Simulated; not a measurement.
**RbTe3Br (built on the sites of a database entry of RbIO3): a soft mode frozen in**

Which phase does RbTe3Br (built on the sites of a database entry of RbIO3) fall into along its unstable mode, and how much energy does it gain?

Method: DFT PBEsol, scalar-relativistic, plane waves, PAW.

Most raw output is cut from this account.

The structure was built from a prototype and need not be the compound's stable phase.

### 1. The starting structure

It takes space group Pm-3m (No. 221, cubic). The conventional cell has a = 5.661 Å, b = 5.661 Å, c = 5.661 Å, α = 90.00°, β = 90.00°, γ = 90.00°. Nearest to Rb lie 12 Te at 4.00 Å. Nearest to Br lie 6 Te at 2.83 Å. Te has 2 Br at 2.83 Å and 4 Rb at 4.00 Å nearest. Farther neighbours and most contacts between anions are not listed.

### 2. The dispersion

The cell comes from relaxations at this level that are not shown. Stability and thermal properties need the whole zone. Linear response on a 2×2×2 q mesh gives force constants as far as a supercell of that size would.

The input, input.yaml:

```yaml
crystal:
  lattice:
    - [5.6606318166, 0.0, 0.0]
    - [0.0, 5.6606318166, 0.0]
    - [0.0, 0.0, 5.6606318166]
  atoms:
    - { symbol: Rb, position: [0.0, 0.0, 0.0] }
    - { symbol: Br, position: [0.5, 0.5, 0.5] }
    - { symbol: Te, position: [0.5, 0.5, 0.0] }
    - { symbol: Te, position: [0.0, 0.5, 0.5] }
    - { symbol: Te, position: [0.5, 0.0, 0.5] }
kpoints:
  mp_grid: { grid: [6, 6, 6] }
hamiltonian:
  xc: pbesol
scf:
  occupations: { method: methfessel_paxton, width: 0.2 }
output:
  eigenvalues: true
phonons:
  method: dfpt
  qmesh: [2, 2, 2]
  temperatures: { t_max: 1000, t_step: 50 }
  qpath:
    path:
      - [[0.0, 0.0, 0.0], [0.0, 0.5, 0.0], [0.5, 0.5, 0.0], [0.0, 0.0, 0.0], [0.5, 0.5, 0.5], [0.0, 0.5, 0.0]]
      - [[0.5, 0.5, 0.5], [0.5, 0.5, 0.0]]
    npoints: 10
```

Launch:

```console
dft run input.yaml --threads 8 --pin off --max-ram 14336MiB --backend cpu --events-out ev --progress --plain --runs-dir out
```

It took 2.4 min on 8 threads of Arm Neoverse V2, shared host; peak memory 1.7 GiB.

Numbers from this step:

| Quantity | Value |
| --- | --- |
| volume per atom | 36.28 Å³ |
| gap on the k-mesh | 0 eV |
| sum-rule residual before enforcement | 8.56e-5 eV/Å² |
| lowest frequency on the path | -106.5 cm⁻¹ |
| point group | m-3m |
| highest frequency on the path or at a solved wavevector | 141 cm⁻¹ |
| highest optical mode at the zone centre (no LO-TO term) | 141.0 cm⁻¹ |
| lowest optical zone-centre mode | -81.5 cm⁻¹ |
| lowest mode on the q mesh (acoustic modes at Γ apart) | -106.5 cm⁻¹ |

Frequencies (cm⁻¹) solved at each irreducible wavevector; negative means imaginary. Frequencies by wavevector, by row:

| q in reciprocal lattice units | star | mode 1 | mode 2 | mode 3 | mode 4 | mode 13 | mode 14 | mode 15 |
| --- | --- | --- | --- | --- | --- | --- | --- | --- |
| 0 0 0 | 1 | -81.5 | -81.5 | -81.5 | -28.1 | 141 | 141 | 141 |
| 0 0 -0.5 | 3 | -88.4 | -77.5 | -77.5 | -74.3 | 97.2 | 133.5 | 133.5 |
| 0 -0.5 -0.5 | 3 | -105.8 | -81.7 | -81.7 | -73.5 | 104.9 | 105.2 | 126.8 |
| -0.5 -0.5 -0.5 | 1 | -106.5 | -106.5 | -106.5 | -31.1 | 111.8 | 111.8 | 116.9 |

Interpolated from a 2×2×2 q mesh. Phonon branches along the path, in cm⁻¹:

```
    point  branch 1  branch 2  branch 3  branch 4  branch 12  branch 13  branch 14  branch 15
        Γ       -82       -82       -82       -28         55        141        141        141
  halfway       -84       -82       -82       -51         56        128        137        137
        X       -88       -78       -78       -74         90         97        134        134
  halfway       -98       -80       -79       -77         82        101        124        130
        M      -106       -82       -82       -73         73        105        105        127
  halfway       -91       -82       -80       -68         58        125        126        134
        Γ       -82       -82       -82       -28         55        141        141        141
  halfway       -94       -87       -87       -65         53        124        124        124
        R      -106      -106      -106       -31         51        112        112        117
  halfway      -100       -96       -89       -67         72        105        122        123
        X       -88       -78       -78       -74         90         97        134        134
jump to R      -106      -106      -106       -31         51        112        112        117
  halfway      -106       -98       -98       -55         60        108        110        122
        M      -106       -82       -82       -73         73        105        105        127
```

Symmetry leaves 4 wavevectors to solve. The lowest mode among them, the acoustic zeros apart, lies at q = (-0.5, -0.5, -0.5) and is imaginary, 106.5i cm⁻¹, so the energy falls along it.

### 3. The mode frozen in, largest atomic shift 0 Å

The mode followed lies at q = (0, -0.5, -0.5) with frequency 105.8i cm⁻¹, one of the unstable modes though not the softest. At small amplitude the distorted cell has space group no. 123 by a symmetry search on the positions. The undistorted cell that holds it gives the zero of energy on the same k mesh.

System of this step: RbTe3Br (built on the sites of a database entry of RbIO3). Symmetry: Pm-3m, No. 221, cubic system. Conventional cell: a = 5.661 Å, b = 5.661 Å, c = 5.661 Å, α = 90.00°, β = 90.00°, γ = 90.00°. Nearest to Rb lie 12 Te at 4.00 Å. Nearest to Br lie 6 Te at 2.83 Å. Nearest to Te lie 2 Br at 2.83 Å and 4 Rb at 4.00 Å. Te has 2 Br at 2.83 Å and 4 Rb at 4.00 Å nearest. Farther neighbours and most contacts between anions are not listed.

The input, input.yaml:

```yaml
crystal:
  lattice:
    - [-5.6606318166, 0.0, 0.0]
    - [0.0, -5.6606318166, -5.6606318166]
    - [0.0, -5.6606318166, 5.6606318166]
  atoms:
    - { symbol: Rb, position: [0.0, 0.5, 0.5] }
    - { symbol: Rb, position: [0.0, 0.0, 0.0] }
    - { symbol: Br, position: [0.5, 0.0, 0.5] }
    - { symbol: Br, position: [0.5, 0.5, 0.0] }
    - { symbol: Te, position: [0.5, 0.25, 0.25] }
    - { symbol: Te, position: [0.5, 0.75, 0.75] }
    - { symbol: Te, position: [1.0, 0.0, 0.5] }
    - { symbol: Te, position: [1.0, 0.5, 0.0] }
    - { symbol: Te, position: [0.5, 0.75, 0.25] }
    - { symbol: Te, position: [0.5, 0.25, 0.75] }
kpoints:
  mp_grid: { grid: [6, 6, 6] }
hamiltonian:
  xc: pbesol
scf:
  occupations: { method: methfessel_paxton, width: 0.2 }
output:
  forces: true
  stress: true
  eigenvalues: true
```

The job ended after 6.6 s (8 threads; peak memory 1.9 GiB; 50 s of CPU time).

Numbers from this step:

- pressure: -0.02784 GPa
- energy from the undistorted cell: 0 meV/atom

The run ends at a pressure of -0.03 GPa.

### 4. The mode frozen in, largest atomic shift 0.6 Å

The atoms are moved along the unstable eigenvector, the largest shift by 0.6 Å, with the cell fixed.

input.yaml, the sections that differ from step 3:

```yaml
crystal:
  lattice:
    - [-5.6606318166, 0.0, 0.0]
    - [0.0, -5.6606318166, -5.6606318166]
    - [0.0, -5.6606318166, 5.6606318166]
  atoms:
    - { symbol: Rb, position: [0.0, 0.5, 0.5] }
    - { symbol: Rb, position: [0.0, 0.0, 0.0] }
    - { symbol: Br, position: [0.5, 0.0, 0.5] }
    - { symbol: Br, position: [0.5, 0.5, 0.0] }
    - { symbol: Te, position: [0.5, 0.3029976175, 0.3029976175] }
    - { symbol: Te, position: [0.5, 0.6970023825, 0.6970023825] }
    - { symbol: Te, position: [1.0, 0.0, 0.5] }
    - { symbol: Te, position: [1.0, 0.5, 0.0] }
    - { symbol: Te, position: [0.5, 0.6970023825, 0.3029976175] }
    - { symbol: Te, position: [0.5, 0.3029976175, 0.6970023825] }
# kpoints, hamiltonian, scf, output: as in step 3
```

Elapsed: 6.6 s, on 8 threads; peak memory 1.9 GiB; 50 s of CPU time.

This step gave:

```yaml
pressure: 1.202 GPa
energy_from_the_undistorted_cell: -126.2 meV/atom
```

The energy, extrapolated to zero smearing, is -126.22 meV/atom against the undistorted cell.

The run ends at a pressure of 1.20 GPa, with forces up to 1.2 eV/Å.

### 5. Energy along the mode, all amplitudes (two of the runs are shown above)

An imaginary frequency means negative curvature, so the energy should fall and then rise again as anharmonic terms take over.

This step gave:

```yaml
depth_at_the_lowest_point_sampled: 126.2 meV/atom
largest_atomic_shift_at_that_point: 0.6 Å
```

Table of energy from the parent by largest atomic shift:

```csv
largest atomic shift (Å),energy from the parent (meV/atom)
0.000,0
0.040,-0.823
0.080,-3.18
0.140,-8.94
0.220,-18.8
0.320,-34.7
0.450,-64.5
0.600,-126
```

Displacement at unit largest shift by atom:

```
atom  x (Å)  y (Å)  z (Å)  size
 Rb1   0.00   0.00   0.00  0.00
 Rb2   0.00   0.00   0.00  0.00
 Br3   0.00   0.00   0.00  0.00
 Br4   0.00   0.00   0.00  0.00
 Te5   0.00  -1.00   0.00  1.00
 Te6   0.00   1.00   0.00  1.00
 Te7   0.00   0.00   0.00  0.00
 Te8   0.00   0.00   0.00  0.00
 Te9   0.00   0.00   1.00  1.00
Te10   0.00   0.00  -1.00  1.00
```

The lowest of the steps tried is the last one, at 0.6 Å, 126 meV/atom below the parent; the bottom of the well need not coincide with a step.

### 6. Relaxing from the distorted cell

Starting from the lowest point found, all atoms and the cell are let go, so that strain and other modes of the same symmetry can join in.

input.yaml, as its differences from that of step 4:

```diff
@@ -26 +26,10 @@
   eigenvalues: true
+  write_density: true
+  write_potential: true
+  elf: true
+  volumetric_format: npy
+relax:
+  adjacent_minimum: "off"
+  f_tol: 0.002
+  max_steps: 120
+  cell: { stress_tol: 0.03 }
```

Wall time 74 s (8 threads); peak memory 2.2 GiB; 9.5 min of CPU time.

The steps of the relaxation:

```
step  energy less that of the first step (eV)  largest force component (eV/Å)  pressure (GPa)  volume (Å³)
   1                                   0.0000                          1.2258            1.20       362.76
   2                                  -1.0928                          1.0627            1.61       373.66
   3                                  -1.3690                          1.4828            3.08       392.67
   4                                  -1.6627                          0.5738           -1.08       443.39
   5                                  -1.7393                          0.1039           -0.20       429.89
   6                                  -1.7420                          0.0066           -0.01       427.12
   7                                  -1.7420                          0.0004            0.00       427.05
  8*                                  -1.7475                          0.0002            0.00       427.05
```

Relaxation steps marked * repeat the geometry before them on a plane-wave basis chosen anew for their cell, so energy and pressure can jump there.

Forces are held to the 16 operations that the run works with; a distortion that breaks them can't arise in this run.

| cell as run | before | after | change |
| --- | --- | --- | --- |
| a (Å) | 5.661 | 5.957 | +5.2 % |
| b (Å) | 8.005 | 8.467 | +5.8 % |
| c (Å) | 8.005 | 8.467 | +5.8 % |
| volume (Å³/atom) | 36.28 | 42.70 | +17.7 % |

The atoms that moved most (Å, as changes of fractional coordinates times the final cell):

| atom | dx | dy | dz | length |
| --- | --- | --- | --- | --- |
| Te6 | 0.000 | 0.397 | 0.000 | 0.397 |
| Te5 | 0.000 | -0.397 | 0.000 | 0.397 |
| Te10 | 0.000 | 0.000 | -0.397 | 0.397 |
| Te9 | 0.000 | 0.000 | 0.397 | 0.397 |

The relaxed structure:

```
Rb Br Te
1.0
    -5.95717    0.00000    0.00000
     0.00000   -5.98692   -5.98692
     0.00000   -5.98692    5.98692
Rb Br Te
2 2 6
Cartesian
  0.0000 -5.9869 0.0000
  0.0000 0.0000 0.0000
  -2.9786 -2.9935 2.9935
  -2.9786 -2.9935 -2.9935
  -2.9786 -4.0255 0.0000
  -2.9786 -7.9484 0.0000
  -5.9572 -2.9935 2.9935
  -5.9572 -2.9935 -2.9935
  -2.9786 -5.9869 -1.9614
  -2.9786 -5.9869 1.9614
```

This step gave:

```
pressure        : -0.001862 GPa
volume per atom : 42.70 Å³
```

ELF in the ac plane at fractional y = 0.500, with atoms of Rb and Br and Te within 0.2 Å of it. It is the smooth field of the valence electrons, not physical close to the nuclei.

Values, 13 rows by 16 columns, each cell a mean:
```
0.15 0.29 0.42 0.34 0.33 0.65 0.78 0.46 0.36 0.63 0.78 0.49 0.30 0.39 0.39 0.20
0.69 0.69 0.61 0.31 0.14 0.28 0.53 0.67 0.70 0.62 0.42 0.19 0.18 0.46 0.67 0.69
0.68 0.57 0.31 0.10 0.05 0.09 0.14 0.19 0.20 0.17 0.11 0.07 0.06 0.17 0.44 0.64
0.06 0.05 0.03 0.05 0.16 0.32 0.45 0.53 0.54 0.50 0.40 0.24 0.10 0.03 0.04 0.06
0.56 0.45 0.19 0.06 0.17 0.39 0.55 0.62 0.63 0.60 0.49 0.29 0.09 0.09 0.32 0.52
0.71 0.83 0.74 0.27 0.07 0.16 0.27 0.33 0.34 0.31 0.23 0.10 0.10 0.51 0.83 0.78
0.21 0.70 0.84 0.44 0.06 0.06 0.11 0.14 0.15 0.13 0.09 0.05 0.17 0.70 0.84 0.45
0.83 0.82 0.60 0.18 0.09 0.24 0.38 0.45 0.46 0.42 0.32 0.16 0.08 0.36 0.75 0.83
0.33 0.23 0.08 0.05 0.19 0.41 0.57 0.64 0.65 0.62 0.51 0.31 0.11 0.05 0.15 0.29
0.18 0.13 0.06 0.05 0.11 0.23 0.35 0.41 0.43 0.39 0.30 0.18 0.08 0.05 0.09 0.16
0.80 0.72 0.46 0.16 0.06 0.09 0.17 0.25 0.27 0.21 0.12 0.06 0.08 0.28 0.60 0.77
0.54 0.59 0.57 0.35 0.20 0.42 0.69 0.79 0.79 0.76 0.58 0.28 0.22 0.47 0.60 0.57
0.08 0.19 0.37 0.33 0.37 0.70 0.73 0.24 0.13 0.47 0.79 0.54 0.32 0.37 0.32 0.09
```
Columns run along a (6.0 Å), rows up along c (8.5 Å). Atoms in or near the plane, at fractional coordinates: Rb at (0.00, 0.50), Br at (0.50, 0.00), Te at (0.00, 0.00).

Electrostatic potential energy in the ac plane at fractional y = 0.500, with atoms of Rb and Br and Te within 0.2 Å of it. With pseudopotentials it is smooth inside the atoms' cores, unlike the true potential.

Values in eV, 13 rows by 16 columns, each cell a mean:
```
  6  -2 -11   1   5   1 -24 -55 -60 -43  -9   4   4  -5 -10   4
 -4  -2   4   7   8   7   4  -1  -3   2   6   8   8   6   1  -3
  9   9   9   9   9   8   7   6   6   6   7   8   9   9   9   9
  8   8   9   9   8   7   5   2   2   3   6   8   8   9   8   8
  0   3   5   7   7   6   4   1   0   2   5   7   7   6   4   1
-52 -34  -7   3   6   7   6   4   4   5   6   7   5   0 -18 -46
-69 -62 -18   1   6   7   7   6   6   6   7   7   4  -4 -40 -69
-33 -18  -2   5   7   6   5   3   3   4   6   7   6   3  -7 -27
  4   5   7   8   8   6   4   1   0   2   5   7   8   7   6   5
  9   9   9   9   8   7   5   4   3   4   6   8   9   9   9   9
  7   8   9   9   9   8   7   6   6   6   8   8   9   9   8   7
 -6  -7  -1   6   7   6  -1 -13 -18  -7   3   7   7   3  -4  -7
  9   4 -12  -1   5  -1 -35 -65 -68 -56 -15   3   4  -7  -7   8
```
Columns run along a (6.0 Å; values clipped at the 3rd and 97th percentile), rows up along c (8.5 Å). Atoms in or near the plane, at fractional coordinates: Rb at (0.00, 0.50), Br at (0.50, 0.00), Te at (0.00, 0.00).

Valence density in the ac plane at fractional y = 0.500, with atoms of Rb and Br and Te within 0.2 Å of it. It is the smooth field of the valence electrons, not physical close to the nuclei.

Values in e/Å³, 13 rows by 16 columns, each cell a mean:
```
 8  4  1  0  0  0  1  1  1  1  1  0  0  0  2  6
 1  0  0  0  0  0  0  0  1  0  0  0  0  0  0  1
 0  0  0  0  0  0  0  0  0  0  0  0  0  0  0  0
 0  0  0  0  0  0  0  0  0  0  0  0  0  0  0  0
 0  0  0  0  0  0  0  0  0  0  0  0  0  0  0  0
 2  1  1  0  0  0  0  0  0  0  0  0  0  0  1  2
 2  2  1  0  0  0  0  0  0  0  0  0  0  1  2  2
 1  1  0  0  0  0  0  0  0  0  0  0  0  0  1  1
 0  0  0  0  0  0  0  0  0  0  0  0  0  0  0  0
 0  0  0  0  0  0  0  0  0  0  0  0  0  0  0  0
 0  0  0  0  0  0  0  0  0  0  0  0  0  0  0  0
 1  1  0  0  0  0  0  1  1  1  0  0  0  0  0  1
12  5  1  0  0  0  1  1  1  1  1  0  0  0  2  9
```
Columns run along a (6.0 Å), rows up along c (8.5 Å). Atoms in or near the plane, at fractional coordinates: Rb at (0.00, 0.50), Br at (0.50, 0.00), Te at (0.00, 0.00).

The distorted start has space group P4/mmm; the relaxation ends in P4/mmm.

### 7. The phases reached

The phases reached along the modes that were followed are set side by side.

Energies are those of the first relaxation, on the mesh of the frozen mode; space group, volume and gap are those of the last relaxation. Phases, by row:

```
                   mode frozen in  space group  energy from parent (meV/atom)  volume (Å³/atom)  gap on mesh (eV)  lowest zone-centre optical mode (cm⁻¹)  largest shift (Å)
                           parent        Pm-3m                              0             36.28                 0                                       –                  –
q = (-0.5, -0.5, -0.5), 106i cm⁻¹       I4/mmm                         -319.3             41.79                 0                                       –              1.023
q = (-0.5, -0.5, -0.5), 106i cm⁻¹         R-3m                           -398             48.14                 0                                       –              1.559
q = (-0.5, -0.5, -0.5), 106i cm⁻¹         Imma                         -506.3             36.14                 0                                       –              2.327
   q = (0, -0.5, -0.5), 106i cm⁻¹       P4/mmm                           -301              42.7                 0                                       –              1.032
```

### 8. Summary of results

| Quantity | Value |
| --- | --- |
| unstable mode of the parent | q = (0, -0.5, -0.5), 106i cm⁻¹ |
| depth at the lowest point sampled | 126 meV/atom |
| largest atomic shift at that point | 0.6 Å |
| space group reached (within 0.01 Å) | P4/mmm |
| energy gained over the parent (first relaxation, on the mesh of the frozen mode) | 301 meV/atom |
| volume per atom, phase reached | 42.7 Å³ |

Along this mode the structure falls into P4/mmm, 301 meV/atom below the parent. At the parent's cell the well is 126.2 meV/atom deep on the steps tried, with its lowest point at a shift of 0.6 Å. That is the last step tried, so the steps alone don't bracket the bottom of the well. Relaxing atoms and cell changes the gain by +174.75 meV/atom against the lowest step (energies at zero smearing). The modes of the phase reached were not computed on this path. Of the 4 patterns followed to their end from this parent, this one ends 205 meV/atom above the lowest, Imma. Each path keeps the symmetry of its pattern, so a lower phase may lie along a pattern not tried. With no gap, or one that is small against the smearing, the frequencies hang on the k mesh and the smearing, most of all near Kohn anomalies. The volume moved by more than a tenth on the k mesh of the start, so the energy gain is rough. Spin-orbit coupling is left out, which can matter for the heavy elements here. The starting cell was built on a prototype and not taken from a measurement, so the phase need not exist.

[Logs are printed without paths, hosts, clocks, repeated set-up lines and the standing remarks that a program may print on its own settings, such as how far it seeks lower states.]

[Hosts, paths, dates, database ids (printed as entryN), source tags and the programs' standing remarks are cut or masked in the printed files.]
